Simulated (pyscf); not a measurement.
**Hydrogen abstraction: Cl–GeH(Cl)–Cl (SMILES [Cl][GeH]([Cl])[Cl]) + H• (SMILES [H]) → Cl–Ge•(Cl)–Cl (SMILES [Cl][Ge]([Cl])[Cl]) + H₂ (SMILES [H][H])**

Gas phase, doublet surface, charge 0. Bonds broken: Ge2–H5. Bonds formed: H5–H6. Optimised with ωB97X-D3(BJ)/def2-SVP in PySCF.

Transition state (Å):

```xyz
6

Cl    -0.0522     0.1066     1.9647
Ge    -0.9544    -0.0842     0.0435
Cl    -0.6206    -2.0686    -0.6579
Cl    -3.0548     0.2029     0.2607
H     -0.3539     0.9632    -0.9561
H      0.1832     1.9019    -1.8561
```

One imaginary mode, 758i cm⁻¹; descent along it reached the two sides named.

```json
[
 {"bond": "Ge2–H5", "change": "breaks", "reactant side (Å)": "1.521", "saddle": "1.567", "product side": "3.2"},
 {"bond": "H5–H6", "change": "forms", "reactant side (Å)": "3.2", "saddle": "1.407", "product side": "0.760"}
]
```

Electronic energies relative to the separated reactants (kcal/mol):

| level | barrier | reaction energy | reverse barrier |
|---|---|---|---|
| ωB97X-D3(BJ)/def2-TZVP | 2.7 | -22.7 | 25.4 |
| PBE/def2-TZVP | -1.4 | -27.8 | 26.4 |
| r²SCAN/def2-TZVP | -2.6 | -27.1 | 24.5 |
| B3LYP-D3(BJ)/def2-TZVP | -1.7 | -29.2 | 27.5 |
| PBE0-D3(BJ)/def2-TZVP | 0.1 | -23.7 | 23.8 |
| M06-2X/def2-TZVP | 3.5 | -26.7 | 30.2 |
| ωB97M-D3(BJ)/def2-TZVP | 2.6 | -24.9 | 27.5 |
| HF/def2-TZVP | 8.1 | -15.5 | 23.7 |

With ωB97M-D3(BJ)/def2-TZVP energies and thermal terms (ideal gas, 1 atm, RRHO with modes under 100 cm⁻¹ raised to 100, one conformer, R ln 2 for rigid chiral ones), in kcal/mol:

```
T (K)  ΔH‡   ΔG‡     ΔH     ΔG
-----  ---  ----  -----  -----
298    1.6   7.6  -23.6  -25.2
600    1.3  13.8  -23.7  -26.8
900    1.1  20.1  -24.2  -28.2
1200   0.9  26.5  -25.0  -29.5
```

At PBE, r²SCAN, B3LYP-D3(BJ) this geometry lies under the reactants; that is no barrier but a single point on another level's saddle; such a level's own saddle, if it has one, lies nearer that side and is low. One saddle was located; it need not be the lowest between these sides. The angle at the transferred H is 180°. Elements up to Kr have no core potential and no relativistic terms here.
